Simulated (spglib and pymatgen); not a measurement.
## SiTc: one structure

SiTc: cubic, a = 4.7461 Å, b = 4.7461 Å, c = 4.7461 Å, α = 90.00°, β = 90.00°, γ = 90.00°.

Give the spacings of the planes (-1 3 -1) and (-2 -1 3) and the angle between them.

d(-1 3 -1) = 1.431 Å, d(-2 -1 3) = 1.268 Å, angle between normals 108.8°; both lie in the zone [857].

Give the spacings of the planes (-2 0 3) and (-1 -2 3) and the angle between them.

d(-2 0 3) = 1.316 Å, d(-1 -2 3) = 1.268 Å, angle between normals 35.4°; both lie in the zone [634].

Give the spacings of the planes (3 -1 0) and (1 -1 1) and the angle between them.

d(3 -1 0) = 1.501 Å, d(1 -1 1) = 2.740 Å, angle between normals 43.1°; both lie in the zone [-1 -3 -2].

Coordinates from mp-1079910 of the Materials Project (computed, not measured). Analysis: spglib and pymatgen, 0.01 Å.
